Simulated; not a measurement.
## AlP in Fm-3m

Space group Fm-3m (No. 225); a = b = c = 5.069 Å, α = β = γ = 90.00°

```tsv
atom	site	symmetry	x	y	z
Al	4a	m-3m	0.0000	0.0000	0.0000
P	4b	m-3m	0.5000	0.5000	0.5000
```

List all atoms of the conventional cell.

8 atoms, in fractional coordinates:

```csv
atom,x,y,z
Al,0.0000,0.0000,0.0000
Al,0.0000,0.5000,0.5000
Al,0.5000,0.0000,0.5000
Al,0.5000,0.5000,0.0000
P,0.0000,0.0000,0.5000
P,0.0000,0.5000,0.0000
P,0.5000,0.0000,0.0000
P,0.5000,0.5000,0.5000
```

Relaxed structure: PBE, not spin-polarised, no dispersion term. The cell is a decorated prototype, which may or may not be a known phase. (spglib and pymatgen; tolerance 0.01 Å.)
